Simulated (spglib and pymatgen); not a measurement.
```cif
data_CuDy2Ga3
_chemical_formula_sum 'Dy2 Ga3 Cu1'
_space_group_name_H-M_alt 'P3m1'
_space_group_IT_number 156
_space_group_name_Hall 'P 3 -2"'
_cell_length_a 4.33123
_cell_length_b 4.33123
_cell_length_c 7.21644
_cell_angle_alpha 90.000
_cell_angle_beta 90.000
_cell_angle_gamma 120.000
loop_
_atom_site_label
_atom_site_type_symbol
_atom_site_symmetry_multiplicity
_atom_site_Wyckoff_symbol
_atom_site_fract_x
_atom_site_fract_y
_atom_site_fract_z
_atom_site_occupancy
Dy1 Dy 1 b 0.33333 0.66667 0.73085 1
Dy2 Dy 1 b 0.33333 0.66667 0.26209 1
Ga1 Ga 1 c 0.66667 0.33333 0.47840 1
Ga2 Ga 1 c 0.66667 0.33333 0.04418 1
Ga3 Ga 1 a 0.00000 0.00000 0.95119 1
Cu1 Cu 1 a 0.00000 0.00000 0.53330 1
```

Question: How many optical modes are there at Γ, of which symmetry, and which show in IR and Raman spectra?

Answer: Point group 3m, 6 atoms in the primitive cell, 18 modes. Γ = 6A1 + 6E. Acoustic: A1 + E. IR active: 5A1 + 5E. Raman active: 5A1 + 5E. Silent: none. (Labels as in phonopy's character tables, standard setting.)

Structure: Materials Project mp-1225325, relaxed with DFT. Worked out with spglib and pymatgen to 0.01 Å.
